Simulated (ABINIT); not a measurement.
A self-consistent single point of MoSi2 (I4/mmm, 3 atoms in the cell) with ABINIT

Method of the run: PBE, norm-conserving pseudopotentials (PseudoDojo nc-sr-05 PBE standard) (plane waves; ABINIT).

Input:

```
# MoSi2, PseudoDojo nc-sr-05 PBE standard
pp_dirpath "./"
pseudos "Si.upf, Mo.upf"
acell 3*1.0
rprim
        -3.0178453779    3.0178453779    7.3800891640
         3.0178453779   -3.0178453779    7.3800891640
         3.0178453779    3.0178453779   -7.3800891640
natom 3
ntypat 2
znucl 14 42
typat 1 1 2
xred
         0.6650000000    0.6650000000    0.0000000000
         0.3350000000    0.3350000000    0.0000000000
         0.0000000000    0.0000000000    0.0000000000
ecut 40 Ha
occopt 7
tsmear 0.1 eV
nband 16
kptopt 1
ngkpt 7 7 7
nshiftk 1
shiftk 0 0 0
nstep 80
toldfe 1.0e-09
prtwf 0
prtden 0
prtvol 1
enunit 2
```

The program printed (abridged):

```
 Symmetries : space group I4/m m m (#139); Bravais tI (body-center tetrag.)

 -outvars: echo values of preprocessed input variables --------
            acell      1.0000000000E+00  1.0000000000E+00  1.0000000000E+00 Bohr
             ecut      4.00000000E+01 Hartree
           enunit           2
              ixc     -101130
         kptrlatt        7    0    0      0    7    0      0    0    7
          kptrlen      4.22498353E+01
            natom           3
            nband          16
            ngfft          50      50      50
             nkpt          40
            nstep          80
             nsym          16
           ntypat           2
           occopt           7
            rprim     -3.0178453779E+00  3.0178453779E+00  7.3800891640E+00
                       3.0178453779E+00 -3.0178453779E+00  7.3800891640E+00
                       3.0178453779E+00  3.0178453779E+00 -7.3800891640E+00
          spgroup         139
           toldfe      1.00000000E-09 Hartree
           tsmear      3.67493254E-03 Hartree
            typat      1  1  2
             xred      6.6500000000E-01  6.6500000000E-01  0.0000000000E+00
                       3.3500000000E-01  3.3500000000E-01  0.0000000000E+00
                       0.0000000000E+00  0.0000000000E+00  0.0000000000E+00
            znucl       14.00000   42.00000

== DATASET  1 ==================================================================

 Real(R)+Recip(G) space primitive vectors, cartesian coordinates (Bohr,Bohr^-1):
 R(1)= -3.0178454  3.0178454  7.3800892  G(1)=  0.0000000  0.1656811  0.0677499
 R(2)=  3.0178454 -3.0178454  7.3800892  G(2)=  0.1656811  0.0000000  0.0677499
 R(3)=  3.0178454  3.0178454 -7.3800892  G(3)=  0.1656811  0.1656811  0.0000000
 Unit cell volume ucvol=  2.6885342E+02 bohr^3
 Angles (23,13,12)=  1.38537182E+02  1.38537182E+02  6.00812675E+01 degrees

 getcut: wavevector=  0.0000  0.0000  0.0000  ngfft=  50  50  50
         ecut(hartree)=     40.000   => boxcut(ratio)=   2.06061

12 -101130 2 -1 1510                          pspcod,pspxc,lmax,lloc,mmax
     nproj     2     2     2

12 -101130 2 -1 1640                          pspcod,pspxc,lmax,lloc,mmax
     nproj     2     2     2

   7.62154127E+02                                ecore*ucvol(ha*bohr**3)

_setup2: Arith. and geom. avg. npw (full set) are    3247.892    3247.874

--- !BeginCycle
solver: {iscf: 7, nstep: 80, nline: 4, wfoptalg: 0, }
tolerances: {toldfe: 1.00E-09, }
...

     iter   Etot(hartree)      deltaE(h)  residm     vres2
 ETOT  1  -78.651703345355    -7.865E+01 8.124E-02 1.139E+03
 ETOT  2  -78.497051430828     1.547E-01 4.875E-02 3.747E+03
 ETOT  3  -78.794796365775    -2.977E-01 2.177E-02 5.490E+00
 ETOT  4  -78.795423314320    -6.269E-04 7.515E-03 2.047E-01
 ETOT  5  -78.795440892168    -1.758E-05 1.191E-03 1.813E-02
 ETOT  6  -78.795442315241    -1.423E-06 1.304E-03 1.090E-04
 ETOT  7  -78.795442325891    -1.065E-08 3.717E-04 2.008E-06
 ETOT  8  -78.795442326056    -1.651E-10 6.990E-04 1.725E-07
 ETOT  9  -78.795442326071    -1.427E-11 2.977E-04 1.008E-10

 At SCF step    9, etot is converged :
  for the second time, diff in etot=  1.427E-11 < toldfe=  1.000E-09

 Cartesian components of stress tensor (hartree/bohr^3)
  sigma(1 1)= -1.55809522E-04  sigma(3 2)=  0.00000000E+00
  sigma(2 2)= -1.55809522E-04  sigma(3 1)=  0.00000000E+00
  sigma(3 3)= -1.89502842E-04  sigma(2 1)=  0.00000000E+00

 ----iterations are completed or convergence reached----

 reduced coordinates (array xred) for    3 atoms
       0.665000000000      0.665000000000      0.000000000000
       0.335000000000      0.335000000000      0.000000000000
       0.000000000000      0.000000000000      0.000000000000
 cartesian forces (eV/Angstrom) at end:
    1     -0.00000000000000    -0.00000000000000     0.03904516871032
    2      0.00000000000000     0.00000000000000    -0.03904516871032
    3      0.00000000000000    -0.00000000000000    -0.00000000000000
 frms,max,avg= 1.8406069E-02 3.9045169E-02   0.000E+00  0.000E+00  0.000E+00 e/A
 length scales=  1.000000000000  1.000000000000  1.000000000000 bohr
              =  0.529177208590  0.529177208590  0.529177208590 angstroms
 Fermi (or HOMO) energy (hartree) =   0.46993   Average Vxc (hartree)=  -0.45660
 Eigenvalues (hartree) for nkpt=  40  k points:
 kpt#   1, nband= 16, wtk=  0.00292, kpt=  0.0000  0.0000  0.0000 (reduced coord)
  -1.76251   -0.81272   -0.80980   -0.80980   -0.02712    0.23208    0.34467    0.35537
   0.37152    0.37152    0.48246    0.58574    0.58666    0.59916    0.59916    0.62110
      occupation numbers for kpt#   1
   2.00000    2.00000    2.00000    2.00000    2.00000    2.00000    2.00000    2.00000
   2.00000    2.00000    0.00000    0.00000    0.00000    0.00000    0.00000    0.00000
 prteigrs : prtvol=0 or 1, do not print more k-points.

 Fermi (or HOMO) energy (eV) =  12.78756   Average Vxc (eV)= -12.42475
 Eigenvalues (   eV  ) for nkpt=  40  k points:
 kpt#   1, nband= 16, wtk=  0.00292, kpt=  0.0000  0.0000  0.0000 (reduced coord)
 -47.96038  -22.11534  -22.03581  -22.03581   -0.73804    6.31531    9.37894    9.66998
  10.10945   10.10945   13.12829   15.93890   15.96382   16.30397   16.30397   16.90097
 prteigrs : prtvol=0 or 1, do not print more k-points.

--- !EnergyTerms
comment             : Components of total free energy in Hartree
kinetic             :  2.57429255265029E+01
hartree             :  1.49694998432207E+01
xc                  : -1.36032892421470E+01
Ewald energy        : -6.29319143158480E+01
psp_core            :  2.83483141172441E+00
local_psp           : -5.54754310650315E+01
non_local_psp       :  9.66799272879154E+00
internal            : -7.87953851127870E+01
'-kT*entropy'       : -5.72132835637153E-05
total_energy        : -7.87954423260705E+01
total_energy_eV     : -2.14413302755320E+03
band_energy         : -4.33005390396179E+00
...

-Cartesian components of stress tensor (GPa)         [Pressure=  4.9145E+00 GPa]
- sigma(1 1)= -4.58407364E+00  sigma(3 2)=  0.00000000E+00
- sigma(2 2)= -4.58407364E+00  sigma(3 1)=  0.00000000E+00
- sigma(3 3)= -5.57536517E+00  sigma(2 1)=  0.00000000E+00

 Calculation completed.
```

The run converged in 9 iterations.

The starting cell has typed, rounded lattice constants, without a prior relaxation at this level. Its lattice was rescaled by up to half a per cent. Spin polarisation is off. With a pressure of about 5 GPa the cell is away from its equilibrium volume at this level.

Cost on one core of a shared machine: roughly 3 min.
